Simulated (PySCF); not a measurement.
Gas-phase reaction: 2 SiCl3OH ⇌ 2 SiCl2 + O2 + 2 HCl

Energies from PySCF, thermal terms from the rigid-rotor harmonic-oscillator model, ideal gas at 1 bar. † marks an energy on the PBE0/def2-TZVP geometry and frequencies; other levels use their own. Open shells (unrestricted): O2 (multiplicity 3); the rest are closed-shell singlets. SiCl3OH: computed as isolated molecules; such fragments, hydroxides, amides, oligomers or adducts are transient or little studied in the gas.

r2SCAN/def2-TZVP† gives ΔH°(298 K) = 1125 kJ.

Q: What do ωB97X-V/def2-TZVP†, PBE0/def2-TZVP, PBE0/def2-SVP† give?

A: ωB97X-V/def2-TZVP†: 1129 kJ; PBE0/def2-TZVP: 1093 kJ; PBE0/def2-SVP†: 1052 kJ. For scale, ΔH°(298 K) is 1125 kJ at this level, 1118 kJ at ωB97M-V/def2-TZVP†, and runs from 958 to 1243 kJ over the 20 levels computed.
